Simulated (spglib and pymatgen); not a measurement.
Input:

```yaml
crystal:
  lattice:
    - [2.03383, -6.10103, 0.00000]
    - [2.03383, 6.10103, 0.00000]
    - [0.00000, 0.00000, 8.85295]
  atoms:
    - { symbol: Te, position: [0.39219, 0.60781, 0.44777] }
    - { symbol: Te, position: [0.60781, 0.39219, 0.55223] }
    - { symbol: Te, position: [0.60781, 0.39219, 0.94777] }
    - { symbol: Te, position: [0.39219, 0.60781, 0.05223] }
    - { symbol: Au, position: [0.08523, 0.91477, 0.75000] }
    - { symbol: Au, position: [0.91477, 0.08523, 0.25000] }
    - { symbol: Cl, position: [0.83417, 0.16583, 0.75000] }
    - { symbol: Cl, position: [0.16583, 0.83417, 0.25000] }
```

Problem. Find the space group, the conventional cell and the occupied Wyckoff positions.

Solution. Orthorhombic, point group mmm, Pearson symbol oS16; the primitive cell holds 8 atoms. Sites, in one of the equivalent choices of origin:

Space group Cmcm (No. 63); a = 4.068 Å, b = 12.202 Å, c = 8.853 Å, α = 90.00°, β = 90.00°, γ = 90.00°

| atom | site | symmetry | x | y | z |
|---|---|---|---|---|---|
| Te | 8f | m.. | 0.0000 | 0.3922 | 0.0522 |
| Au | 4c | m2m | 0.0000 | 0.0852 | 0.7500 |
| Cl | 4c | m2m | 0.0000 | 0.1658 | 0.2500 |

The structure is the DFT-relaxed one (GGA, GGA+U or r2SCAN) of Materials Project entry mp-27490. By spglib and pymatgen, symprec 0.01 Å.
